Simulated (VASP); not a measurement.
# A VASP study of La2CdAu2 (PBEsol + D3(BJ)): structure first, properties next, part 3 of 5

What structure and properties does PBEsol + D3(BJ) give La2CdAu2, and how near are they to the measured ones? The start is a computed cell from the Materials Project.

VASP 6.6.1; PBEsol with D3(BJ); plane waves and PAW (La, Cd, Au).

Still holding for the runs below: The k-mesh is coarse for a metal.

So far. Step 3 (Second relaxation): It ends with a largest force of 0.006 eV/Å and a pressure of -0.05 GPa. The volume moved by under 0.01 %: the run met its threshold at the first step. Step 4 (Single point with fields (PBEsol + D3(BJ))): In this run the pressure is -0.05 GPa, small enough to go on. The relaxed cell has a = 7.985, c = 3.826 Å (conventional setting).

### Step 5. Band structure (PBEsol + D3(BJ))

The mesh alone shows little of the dispersion and can miss band extrema, so KPOINTS_OPT adds a path through the symmetry points after the self-consistent cycle.

File INCAR:

```
SYSTEM = La2CdAu2
PREC = Accurate
ENCUT = 400
EDIFF = 1E-06
NELM = 100
ISMEAR = 1
SIGMA = 0.2
LREAL = .FALSE.
ALGO = Normal
GGA = PS
IVDW = 12
NBANDS = 83
LASPH = .TRUE.
LORBIT = 11
LWAVE = .FALSE.
LCHARG = .FALSE.
KPAR = 4
NCORE = 2
```

File POSCAR:

```
La2CdAu2
1.0
    7.9850284105      0.0000000000      0.0000000000
    0.0000000000      7.9850284105      0.0000000000
    0.0000000000      0.0000000000      3.8261864053
La Cd Au
4 2 4
Direct
    0.6735483012      0.1735483012      0.5000000000
    0.3264516988      0.8264516988      0.5000000000
    0.1735483012      0.3264516988      0.5000000000
    0.8264516988      0.6735483012      0.5000000000
    0.0000000000      0.0000000000      0.0000000000
    0.5000000000      0.5000000000      0.0000000000
    0.1273861330      0.6273861330      0.0000000000
    0.8726138670      0.3726138670      0.0000000000
    0.6273861330      0.8726138670      0.0000000000
    0.3726138670      0.1273861330      0.0000000000
```

File KPOINTS:

```
Automatic mesh
0
Gamma
3 3 6
0 0 0
```

File KPOINTS_OPT:

```
Line mode
12
Line-mode
Reciprocal
  0.00000000   0.00000000   0.00000000 GAMMA
  0.00000000   0.50000000   0.00000000 X

  0.00000000   0.50000000   0.00000000 X
  0.50000000   0.50000000   0.00000000 M

  0.50000000   0.50000000   0.00000000 M
  0.00000000   0.00000000   0.00000000 GAMMA

  0.00000000   0.00000000   0.00000000 GAMMA
  0.00000000   0.00000000   0.50000000 Z

  0.00000000   0.00000000   0.50000000 Z
  0.00000000   0.50000000   0.50000000 R

  0.00000000   0.50000000   0.50000000 R
  0.50000000   0.50000000   0.50000000 A

  0.50000000   0.50000000   0.50000000 A
  0.00000000   0.00000000   0.50000000 Z

  0.00000000   0.50000000   0.00000000 X
  0.00000000   0.50000000   0.50000000 R

  0.50000000   0.50000000   0.00000000 M
  0.50000000   0.50000000   0.50000000 A
```

Potentials, in the order of the species: La, Cd and Au (PBE family, release 64).

Launch:

```console
$ mpirun -np 8 vasp_std
```

Output:

```text
[... set-up lines as in an earlier step ...]
 entering main loop
       N       E                     dE             d eps       ncg     rms          rms(c)
DAV:   1     0.123534957467E+04    0.12353E+04   -0.33947E+04  2110   0.166E+03
DAV:   2     0.288123179189E+03   -0.94723E+03   -0.81371E+03  2224   0.367E+02
DAV:   3     0.277311546545E+02   -0.26039E+03   -0.21923E+03  2092   0.194E+02
DAV:   4    -0.443137685239E+02   -0.72045E+02   -0.64985E+02  3370   0.819E+01
DAV:   5    -0.517503157678E+02   -0.74365E+01   -0.71647E+01  3693   0.344E+01    0.169E+01
DAV:   6    -0.470167927363E+02    0.47335E+01   -0.57859E+01  3448   0.309E+01    0.979E+00
DAV:   7    -0.467024372485E+02    0.31436E+00   -0.68509E+00  3592   0.148E+01    0.470E+00
DAV:   8    -0.466292737682E+02    0.73163E-01   -0.12031E+00  3496   0.433E+00    0.146E+00
DAV:   9    -0.466079435163E+02    0.21330E-01   -0.21139E-01  3776   0.250E+00    0.525E-01
DAV:  10    -0.466086152279E+02   -0.67171E-03   -0.17533E-02  3720   0.664E-01    0.175E-01
DAV:  11    -0.466083884742E+02    0.22675E-03   -0.38000E-03  3752   0.317E-01    0.568E-02
DAV:  12    -0.466084338158E+02   -0.45342E-04   -0.41727E-04  3688   0.104E-01    0.223E-02
DAV:  13    -0.466084385011E+02   -0.46853E-05   -0.10771E-04  3880   0.500E-02    0.814E-03
DAV:  14    -0.466084406256E+02   -0.21245E-05   -0.20107E-05  3424   0.196E-02    0.679E-03
DAV:  15    -0.466084416830E+02   -0.10574E-05   -0.63048E-06  2880   0.102E-02    0.340E-03
DAV:  16    -0.466084423785E+02   -0.69547E-06   -0.21921E-06  2304   0.729E-03
   1 F= -.52078416E+02 E0= -.52076716E+02  d E =-.510233E-02
 Start KPOINTS_OPT (optional k-point list driver)
k-point batch [1-12\108]
       N       E                     dE             ncg
DAV:   1     0.143404476092E+05    0.95508E+04     2115
DAV:   2     0.227600688770E+04   -0.12064E+05     2240
DAV:   3    -0.144387909411E+04   -0.37199E+04     2286
DAV:   4    -0.212081992603E+04   -0.67694E+03     3295
DAV:   5    -0.218013340982E+04   -0.59313E+02     3705
DAV:   6    -0.218745866726E+04   -0.73253E+01     3832
DAV:   7    -0.218812720810E+04   -0.66854E+00     3744
DAV:   8    -0.218822875150E+04   -0.10154E+00     3816
DAV:   9    -0.218824571010E+04   -0.16959E-01     3736
DAV:  10    -0.218824946822E+04   -0.37581E-02     3808
DAV:  11    -0.218825035514E+04   -0.88692E-03     3728
DAV:  12    -0.218825057252E+04   -0.21738E-03     2584
DAV:  13    -0.218825062693E+04   -0.54415E-04     2256
DAV:  14    -0.218825064057E+04   -0.13640E-04     2256
DAV:  15    -0.218825064407E+04   -0.34998E-05     2256
DAV:  16    -0.218825064489E+04   -0.82023E-06     2144
[...]
k-point batch [97-108\108]
       N       E                     dE             ncg
DAV:   1     0.141747629036E+05   -0.10607E+05     2110
DAV:   2     0.223354465880E+04   -0.11941E+05     2240
DAV:   3    -0.134659701886E+04   -0.35801E+04     2279
DAV:   4    -0.205813885942E+04   -0.71154E+03     3281
DAV:   5    -0.211594734424E+04   -0.57808E+02     3676
DAV:   6    -0.212287070334E+04   -0.69234E+01     3856
DAV:   7    -0.212360041768E+04   -0.72971E+00     3768
DAV:   8    -0.212371722715E+04   -0.11681E+00     3864
DAV:   9    -0.212373824265E+04   -0.21015E-01     3760
DAV:  10    -0.212374296621E+04   -0.47236E-02     3856
DAV:  11    -0.212374410238E+04   -0.11362E-02     3736
DAV:  12    -0.212374438643E+04   -0.28405E-03     2936
DAV:  13    -0.212374445747E+04   -0.71042E-04     2280
DAV:  14    -0.212374447505E+04   -0.17576E-04     2256
DAV:  15    -0.212374447948E+04   -0.44368E-05     2256
DAV:  16    -0.212374448062E+04   -0.11339E-05     2176
DAV:  17    -0.212374448083E+04   -0.21667E-06     1904
```

Wall time 2.8 min (8 MPI ranks of Intel Xeon 6975P-C (Granite Rapids), shared host); peak memory 2.6 GiB; 18 min of CPU time.

From OUTCAR (step 5):

```text
   k-points           NKPTS =     12   k-points in BZ     NKDIM =     12   number of bands    NBANDS=     83

   NELECT =     112.0000    total number of electrons

 E-fermi :   8.0541

 k-point     1 :       0.0000    0.0000    0.0000
  band No.  band energies     occupation
    ...
     51       5.1433      2.00000
     52       5.9076      2.00000
     53       7.0452      2.00000
     54       7.0452      2.00000
     55       7.1160      2.00000
     56       8.3169     -0.06873
     57       8.8169     -0.00000
     58       8.8330     -0.00000
     59       9.1210     -0.00000
     60       9.1444     -0.00000
    ...

 Edisp (eV)   -5.46997

  Total      -0.08552    -0.08552    -0.06637     0.00000    -0.00000     0.00000
  in kB      -0.56161    -0.56161    -0.43589     0.00000    -0.00000     0.00000
  external pressure =       -0.52 kB  Pullay stress =        0.00 kB

 POSITION                                       TOTAL-FORCE (eV/Angst)
 -----------------------------------------------------------------------------------
      5.37830      1.38579      1.91309         0.003643      0.003643     -0.000000
      2.60673      6.59924      1.91309        -0.003643     -0.003643      0.000000
      1.38579      2.60673      1.91309         0.003643     -0.003643      0.000000
      6.59924      5.37830      1.91309        -0.003643      0.003643     -0.000000
      0.00000      0.00000      0.00000         0.000000      0.000000      0.000000
      3.99251      3.99251      0.00000         0.000000      0.000000      0.000000
      1.01718      5.00970      0.00000        -0.004175     -0.004175      0.000000
      6.96785      2.97533      0.00000         0.004175      0.004175      0.000000
      5.00970      6.96785      0.00000        -0.004175      0.004175      0.000000
      2.97533      1.01718      0.00000         0.004175     -0.004175     -0.000000
 -----------------------------------------------------------------------------------
    total drift:                               -0.000000     -0.000000      0.000000

  FREE ENERGIE OF THE ION-ELECTRON SYSTEM (eV)
  ---------------------------------------------------
  free  energy   TOTEN  =       -52.0784163988 eV

  energy  without entropy=      -52.0733140671  energy(sigma->0) =      -52.07671562

[... 10 parts as in an earlier step ...]

[... 6 further parts left out ...]
```

Spin-orbit coupling is off here; with elements this heavy it splits and shifts levels by tenths of an eV or more.

Numbers from this step:

```
SCF cycles : 16
bands      : 83
pressure   : -0.05197 GPa
```

The electronic bands at the labelled points (eV, zero at the Fermi level; # counts the bands kept):

| point | #37 | #38 | #39 | #40 | #41 | #42 | #43 | #44 |
| --- | --- | --- | --- | --- | --- | --- | --- | --- |
| Γ | -1.01 | -1.01 | -0.94 | 0.26 | 0.76 | 0.78 | 1.07 | 1.09 |
| 0.45 of the way | -1.67 | -0.63 | -0.12 | 0.15 | 0.64 | 0.94 | 1.00 | 1.05 |
| X | -0.85 | -0.85 | 0.29 | 0.29 | 0.51 | 0.51 | 1.07 | 1.07 |
| 0.45 of the way | -0.60 | -0.60 | 0.05 | 0.05 | 0.62 | 0.62 | 1.10 | 1.10 |
| M | -0.31 | -0.31 | -0.06 | -0.06 | 0.72 | 0.72 | 1.05 | 1.05 |
| 0.55 of the way | -1.16 | -0.74 | 0.10 | 0.21 | 0.44 | 0.99 | 1.06 | 1.08 |
| Γ | -1.01 | -1.01 | -0.94 | 0.26 | 0.76 | 0.78 | 1.07 | 1.09 |
| 0.45 of the way | -1.12 | -1.12 | 0.07 | 0.21 | 0.70 | 0.78 | 0.88 | 0.92 |
| Z | -2.10 | -0.72 | -0.44 | -0.44 | -0.10 | 0.18 | 0.18 | 0.98 |
| 0.45 of the way | -1.51 | -0.84 | -0.65 | -0.60 | -0.32 | -0.12 | 0.31 | 0.75 |
| R | -1.48 | -1.48 | -0.74 | -0.74 | -0.15 | -0.15 | 0.36 | 0.36 |
| 0.45 of the way | -1.29 | -1.29 | -0.73 | -0.73 | -0.04 | -0.04 | 0.09 | 0.09 |
| A | -0.97 | -0.97 | -0.77 | -0.77 | -0.75 | -0.75 | -0.48 | -0.48 |
| 0.45 of the way | -0.95 | -0.87 | -0.65 | -0.55 | -0.45 | -0.42 | -0.27 | 0.33 |
| Z | -2.10 | -0.72 | -0.44 | -0.44 | -0.10 | 0.18 | 0.18 | 0.98 |
| jump to X | -0.85 | -0.85 | 0.29 | 0.29 | 0.51 | 0.51 | 1.07 | 1.07 |
| 0.55 of the way | -0.56 | -0.56 | -0.20 | -0.20 | 0.22 | 0.22 | 0.63 | 0.63 |
| R | -1.48 | -1.48 | -0.74 | -0.74 | -0.15 | -0.15 | 0.36 | 0.36 |
| jump to M | -0.31 | -0.31 | -0.06 | -0.06 | 0.72 | 0.72 | 1.05 | 1.05 |
| 0.55 of the way | -0.98 | -0.98 | -0.64 | -0.64 | 0.41 | 0.41 | 0.92 | 0.92 |
| A | -0.97 | -0.97 | -0.77 | -0.77 | -0.75 | -0.75 | -0.48 | -0.48 |

Of the projections kept (La, Cd, Au), the largest for each band there; the rest of the weight can lie on other orbitals:

| point | #37 | #38 | #39 | #40 | #41 | #42 | #43 | #44 |
| --- | --- | --- | --- | --- | --- | --- | --- | --- |
| Γ | Au 0.48 | Au 0.48 | La 0.52 | La 0.74 | La 0.71 | La 0.69 | La 0.84 | La 0.70 |
| X | La 0.43 | La 0.43 | La 0.62 | La 0.62 | La 0.69 | La 0.69 | La 0.67 | La 0.67 |
| M | La 0.56 | La 0.56 | La 0.49 | La 0.49 | La 0.61 | La 0.61 | La 0.68 | La 0.68 |
| Γ | Au 0.48 | Au 0.48 | La 0.52 | La 0.74 | La 0.71 | La 0.69 | La 0.84 | La 0.70 |
| Z | Au 0.41 | La 0.68 | La 0.63 | La 0.63 | La 0.52 | La 0.45 | La 0.45 | La 0.66 |
| R | La 0.49 | La 0.49 | La 0.63 | La 0.63 | La 0.47 | La 0.47 | La 0.65 | La 0.65 |

There is no gap at this level.

(Part 3 of 5 ends here.)

[Lines on the potential files, build, host, timing and source positions are cut from VASP's logs without a mark.]

[Logs are printed without paths, hosts, clocks, repeated set-up lines and the standing remarks that a program may print on its own settings, such as how far it seeks lower states.]

[Hosts, paths, dates, database ids (printed as entryN), source tags and the programs' standing remarks are cut or masked in the printed files.]

[A measured line is paired with the nearest computed mode of its activity, which favours agreement.]

[In band tables of VASP the shares of atoms and orbitals are scaled to a sum of 1 inside the atoms' spheres.]
